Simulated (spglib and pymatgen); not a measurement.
Space group P4mm (No. 99); a = b = 3.751 Å, c = 4.880 Å, α = β = γ = 90.00°

| atom | site | symmetry | x | y | z |
|---|---|---|---|---|---|
| Fe | 1a | 4mm | 0.0000 | 0.0000 | 0.4762 |
| Bi | 1b | 4mm | 0.5000 | 0.5000 | 0.0487 |
| O | 1a | 4mm | 0.0000 | 0.0000 | 0.8563 |
| O | 2c | 2mm. | 0.0000 | 0.5000 | 0.3304 |

Problem. Treat the ions as point charges Fe +3, Bi +3, O -2: what are the Madelung potentials and the lattice sum per formula unit?

Solution. Ewald energy -163.04 eV per FeBiO3 (-15731 kJ/mol). Potentials: Fe (1a) -35.72 V, Bi (1b) -28.85 V, O (1a) 21.40 V, O (2c) 22.39 V (zero of potential: the cell average). This is the point-charge term alone, without repulsion, polarisation or covalency.

Structure: Materials Project mp-1069079, relaxed with DFT. (spglib and pymatgen; tolerance 0.01 Å.)
